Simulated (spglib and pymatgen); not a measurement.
Space group Pbam (No. 55); a = 6.652 Å, b = 16.187 Å, c = 4.115 Å, α = 90.00°, β = 90.00°, γ = 90.00°

| atom | site | symmetry | x | y | z |
|---|---|---|---|---|---|
| Mg | 4g | ..m | 0.1732 | 0.0781 | 0.0000 |
| Mg | 4g | ..m | 0.3005 | 0.2786 | 0.0000 |
| Ga | 4h | ..m | 0.3565 | 0.4374 | 0.5000 |
| Ga | 4h | ..m | 0.4767 | 0.1584 | 0.5000 |
| Ga | 4g | ..m | 0.1021 | 0.4336 | 0.0000 |
| Ga | 4h | ..m | 0.0946 | 0.1900 | 0.5000 |

**Question.** Decompose the zone-centre vibrations into irreducible representations and say which are IR or Raman active.

**Answer.** Point group mmm, 24 atoms in the primitive cell, 72 modes. Γ = 12Ag + 12B1g + 6B2g + 6B3g + 6Au + 6B1u + 12B2u + 12B3u. Acoustic: B1u + B2u + B3u. IR active: 5B1u + 11B2u + 11B3u. Raman active: 12Ag + 12B1g + 6B2g + 6B3g. Silent: 6Au. (Labels as in phonopy's character tables, standard setting.)

The structure is the DFT-relaxed one (GGA, GGA+U or r2SCAN) of Materials Project entry mp-567539. By spglib and pymatgen, symprec 0.01 Å.
